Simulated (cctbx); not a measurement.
# Symmetry from intensities

Cell: a = 12.5616 Å, b = 5.3650 Å, c = 8.8490 Å, α = 90.00°, β = 132.62°, γ = 90.00°. Expected content of the cell: Sm2 Sn4 Ga8 Fe4 Ti8.

The data are simulated with cctbx, not measured: Cu Kα, λ = 1.54184 Å, to d = 0.8 Å, 50 % of the full sphere, strongest reflection 20000 counts, noise from counting, a 1.5 % proportional error and a noise floor of 2 counts (s.d.); no absorption, some extinction.

A first pass over the reflections prints:

```text
1790 reflections to d = 0.800 A
centring   violations  <I/sigma> of those
    A        429 of   869     12.6
    B        429 of   935     11.7
    C          0 of   890      0.0
    I        419 of   915     11.1
    R        589 of  1194     12.5
    F        429 of  1347      8.1
Laue class    unique    Rint  (classes that these axes allow; Friedel mates merged)
C 1 2/m 1         447   0.016
space group    extra absences  I>4sigma  <I/sigma>
C 1 2 1                 0          0         -  acentric
C 1 m 1                 0          0         -  acentric
C 1 2/m 1               0          0         -  centric
Wilson B = 0.28 A^2   <|E^2-1|> = 0.885 (0.968 centric, 0.736 acentric)   E^2>4: 3.1 %
shell (A)         n   <I/sigma>
 6.51 - 1.59     67     37.4
 1.59 - 1.27     54     35.7
 1.27 - 1.11     54     29.7
 1.11 - 1.01     57     33.1
 1.01 - 0.94     51     31.5
 0.94 - 0.88     46     24.6
 0.88 - 0.84     64     32.3
 0.84 - 0.80     54     28.1
```

Q: Read the symmetry from these tables.

The reflections that C centring forbids are absent (⟨I/σ⟩ near 0), so the lattice is C.

Only C 1 2/m 1 fits these axes (Rint 0.016); a search for a hidden higher lattice was not made.

3 settings pass the absence test. No glide or screw absences show, which leaves C 1 2 1, C 1 m 1 and C 1 2/m 1.

⟨|E²−1|⟩ = 0.885 leans to a centrosymmetric structure. The Wilson B of 0.28 Å² means U ≈ 0.0035 Å².

The true group is C2/m (no. 12), Laue class 2/m, centrosymmetric. The tables only narrow the choice to the tied entries; cell content, site symmetry and trial solutions must settle it.

This is a model crystal, built by substitution and not relaxed, with assumed displacement parameters.

Cost of the run (cctbx, space-group search, SmTi4Ga4Fe2Sn2): 0.23 s of wall time on 1 thread of Arm Neoverse V2, shared host.

[Logs are printed without paths, hosts, clocks, repeated set-up lines and the standing remarks that a program may print on its own settings, such as how far it seeks lower states.]
